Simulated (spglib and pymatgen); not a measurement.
**HfPOs in P-62m**

Space group P-62m (No. 189); a = 6.385 Å, b = 6.385 Å, c = 3.822 Å, α = 90.00°, β = 90.00°, γ = 120.00°

```
atom  site  symmetry       x       y       z
----  ----  --------  ------  ------  ------
Hf      3g       m2m  0.4167  0.4167  0.5000
P       2c      -6..  0.3333  0.6667  0.0000
P       1b      -62m  0.0000  0.0000  0.5000
Os      3f       m2m  0.0000  0.2488  0.0000
```

### Question
List all atoms of the conventional cell.

### Answer
9 atoms, in fractional coordinates:

| atom | x | y | z |
|---|---|---|---|
| Hf | 0.0000 | 0.5833 | 0.5000 |
| Hf | 0.4167 | 0.4167 | 0.5000 |
| Hf | 0.5833 | 0.0000 | 0.5000 |
| P | 0.3333 | 0.6667 | 0.0000 |
| P | 0.6667 | 0.3333 | 0.0000 |
| P | 0.0000 | 0.0000 | 0.5000 |
| Os | 0.0000 | 0.2488 | 0.0000 |
| Os | 0.2488 | 0.0000 | 0.0000 |
| Os | 0.7512 | 0.7512 | 0.0000 |

Coordinates from mp-1080463 of the Materials Project (computed, not measured). Analysis: spglib and pymatgen, 0.01 Å.
